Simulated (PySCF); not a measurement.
Gas-phase reaction: NbOCl3 + Cl2 + H2 = NbCl5 + H2O

Computed with PySCF (xtb for GFN2) and rigid-rotor harmonic-oscillator thermochemistry at 1 bar. † marks an energy on the PBE0/def2-TZVP geometry and frequencies; other levels use their own. CCSD(T) freezes the core. All species are closed-shell singlets. B3LYP is the form with VWN-RPA correlation. Nb: scalar-relativistic def2 core potential, no spin-orbit coupling. CCSD(T) isn't extrapolated to the basis-set limit. The harmonic model lacks anharmonicity and excited electronic states, which grow with temperature; levels with a mode under 35 cm⁻¹ are left out. Soft modes under 120 cm⁻¹ make the harmonic entropy rough for NbOCl3, NbCl5. Warning, large T1 diagnostic: NbCl5, NbOCl3 (CCSD(T)/def2-SVP†).

```
level               ΔE electronic, kJ  ΔH°(298 K), kJ  ΔS°(298 K), J/K  ΔG°(1000 K), kJ
------------------  -----------------  --------------  ---------------  ---------------
B3LYP/def2-TZVP†                 -192            -169             -119              -49
CCSD(T)/def2-SVP†                -204            -181             -119              -61
GFN2-xTB                         -336            -312             -112             -199
M06-2X/def2-TZVP†                -208            -185             -119              -66
PBE0/def2-QZVP†                  -226            -203             -119              -84
ωB97M-V/def2-TZVP†               -208            -184             -119              -65
```
ΔH° is lowest at GFN2-xTB and highest at B3LYP/def2-TZVP†. No reference value is set beside these.
